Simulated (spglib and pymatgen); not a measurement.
Space group Pnma (No. 62); a = 16.343 Å, b = 4.601 Å, c = 11.092 Å, α = 90.00°, β = 90.00°, γ = 90.00°

```csv
atom,site,symmetry,x,y,z
Pr,4c,.m.,0.0067,0.2500,0.7515
Pr,4c,.m.,0.2487,0.7500,0.4105
Sb,4c,.m.,0.1497,0.2500,0.2244
Sb,4c,.m.,0.2102,0.2500,0.6133
Sb,4c,.m.,0.3945,0.2500,0.4372
Sb,4c,.m.,0.4315,0.2500,0.0524
Ir,4c,.m.,0.0563,0.2500,0.0337
Ir,4c,.m.,0.0922,0.2500,0.4435
Ir,4c,.m.,0.3176,0.2500,0.2226
```

Question: Expand the sites to the full conventional cell.

Answer: 36 atoms, in fractional coordinates:

```tsv
atom	x	y	z
Pr	0.0067	0.2500	0.7515
Pr	0.4933	0.7500	0.2515
Pr	0.5067	0.2500	0.7485
Pr	0.9933	0.7500	0.2485
Pr	0.2487	0.7500	0.4105
Pr	0.2513	0.2500	0.9105
Pr	0.7487	0.7500	0.0895
Pr	0.7513	0.2500	0.5895
Sb	0.1497	0.2500	0.2244
Sb	0.3503	0.7500	0.7244
Sb	0.6497	0.2500	0.2756
Sb	0.8503	0.7500	0.7756
Sb	0.2102	0.2500	0.6133
Sb	0.2898	0.7500	0.1133
Sb	0.7102	0.2500	0.8867
Sb	0.7898	0.7500	0.3867
Sb	0.1055	0.7500	0.9372
Sb	0.3945	0.2500	0.4372
Sb	0.6055	0.7500	0.5628
Sb	0.8945	0.2500	0.0628
Sb	0.0685	0.7500	0.5524
Sb	0.4315	0.2500	0.0524
Sb	0.5685	0.7500	0.9476
Sb	0.9315	0.2500	0.4476
Ir	0.0563	0.2500	0.0337
Ir	0.4437	0.7500	0.5337
Ir	0.5563	0.2500	0.4663
Ir	0.9437	0.7500	0.9663
Ir	0.0922	0.2500	0.4435
Ir	0.4078	0.7500	0.9435
Ir	0.5922	0.2500	0.0565
Ir	0.9078	0.7500	0.5565
Ir	0.1824	0.7500	0.7226
Ir	0.3176	0.2500	0.2226
Ir	0.6824	0.7500	0.7774
Ir	0.8176	0.2500	0.2774
```

The structure is the DFT-relaxed one (GGA, GGA+U or r2SCAN) of Materials Project entry mp-1202719. (spglib and pymatgen; tolerance 0.01 Å.)
